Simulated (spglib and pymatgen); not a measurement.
Space group P6₃/mmc (No. 194); a = b = 5.742 Å, c = 6.816 Å, α = β = 90.00°, γ = 120.00°

```
atom  site  symmetry       x       y       z
----  ----  --------  ------  ------  ------
K       2c      -6m2  0.3333  0.6667  0.2500
K       2a      -3m.  0.0000  0.0000  0.0000
C       2d      -6m2  0.6667  0.3333  0.2500
O       6h       mm2  0.4062  0.2031  0.2500
```

Problem. Generate every atomic position in the conventional cell.

Solution. 12 atoms, in fractional coordinates:

```tsv
atom	x	y	z
K	0.3333	0.6667	0.2500
K	0.6667	0.3333	0.7500
K	0.0000	0.0000	0.0000
K	0.0000	0.0000	0.5000
C	0.3333	0.6667	0.7500
C	0.6667	0.3333	0.2500
O	0.2031	0.4062	0.7500
O	0.2031	0.7969	0.7500
O	0.4062	0.2031	0.2500
O	0.5938	0.7969	0.7500
O	0.7969	0.2031	0.2500
O	0.7969	0.5938	0.2500
```

Structure: Materials Project mp-10662, relaxed with DFT. (spglib and pymatgen; tolerance 0.01 Å.)
